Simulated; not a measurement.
Subject: the energy of the reaction as written. Reaction: 5 cell B → cell A. Negative: the products are lower in energy.

Cell A: a slab of composition B5H10N5, 20 atoms, hexagonal cell of 2.59 Å (5.8 Å²), symmetry P3m1, 20.2 Å thick under 18 Å of vacuum, in-plane vectors held at the given values, so it may be strained; planes from bottom to top: (H | N | B | H) × 5, its two faces unlike (dipole correction applied); a model cell; spin state with PBE: run without spin, k-point mesh 13×13×1.
```xyz
20
Lattice="2.5900 0.0000 0.0000 -1.2950 2.2430 0.0000 0.0000 0.0000 38.4000" Properties=species:S:1:pos:R:3 pbc="T T T"
B      0.0000     1.4953    10.6485
N      1.2950     0.7477    10.1470
H      0.0000     1.4953    11.8595
H      1.2950     0.7477     9.1107
B      0.0000     1.4953    15.0175
N      1.2950     0.7477    14.5162
H      0.0000     1.4953    16.2273
H      1.2950     0.7477    13.4848
B      0.0000     1.4953    19.3658
N      1.2950     0.7477    18.8645
H      0.0000     1.4953    20.5755
H      1.2950     0.7477    17.8333
B      0.0000     1.4953    23.7146
N      1.2950     0.7477    23.2133
H      0.0000     1.4953    24.9244
H      1.2950     0.7477    22.1821
B      0.0000     1.4953    28.1055
N      1.2950     0.7477    27.5694
H      0.0000     1.4953    29.3020
H      1.2950     0.7477    26.5381
```

Cell B: a sheet of composition BH2N, 4 atoms, hexagonal cell of 2.58 Å (5.8 Å²), symmetry P3m1, 2.7 Å thick under 16 Å of vacuum, in-plane vectors relaxed; planes from bottom to top: H | N | B | H, its two faces unlike (dipole correction applied); a model cell; spin state with PBE: run without spin, k-point mesh 18×18×1.
```xyz
4
Lattice="2.5834 0.0000 0.0000 -1.2917 2.2373 0.0000 0.0000 0.0000 18.7200" Properties=species:S:1:pos:R:3 pbc="T T T"
B      0.0000     1.4915     9.5372
N      1.2917     0.7458     9.0211
H      0.0000     1.4915    10.7347
H      1.2917     0.7458     7.9871
```

Plane-wave PAW calculations with the program, its default PAW set, cutoff 420 eV, 500 eV for r2SCAN. The structures are at rest with PBE+D3(BJ), within the held lattices; other levels are single points on them. Neutral cells; Fermi-Dirac smearing of at most 0.05 eV in the solids, energies taken to zero width. The lattices are those relaxed with PBE+D3(BJ) or held as stated, so at other levels the solids can be strained, which adds to the spread. Larger cells are relaxed from a start prepared with the learned potential CHGNet till forces fall under 0.03 eV/Å, which some starts already meet. A dispersion term (D3(BJ), or D4 for r2SCAN) was computed beside these levels and is taken off wherever the name lacks it. Nuclei at rest; no vibrational terms. Cells are local rest points, mostly with their start's symmetry. Values are for these cell sizes. Cell A has symmetry P3m1 and got no random move, so less symmetric positions, which may lie lower, weren't tried. Cell B has symmetry P3m1 and got no random move, so less symmetric positions, which may lie lower, weren't tried.

Q: Give the value at the level r2SCAN.

A: -0.64 eV, for 5 cell B → cell A.

Q: What do the other levels give, and how wide is the spread?

A: 
```
Method      value (eV)  less r2SCAN
----------  ----------  -----------
PBE              -0.48         0.16
PBE+D3(BJ)       -0.96        -0.32
r2SCAN+D4        -0.89        -0.25
```

The levels span 0.48 eV, from PBE+D3(BJ) (-0.96) to PBE (-0.48).
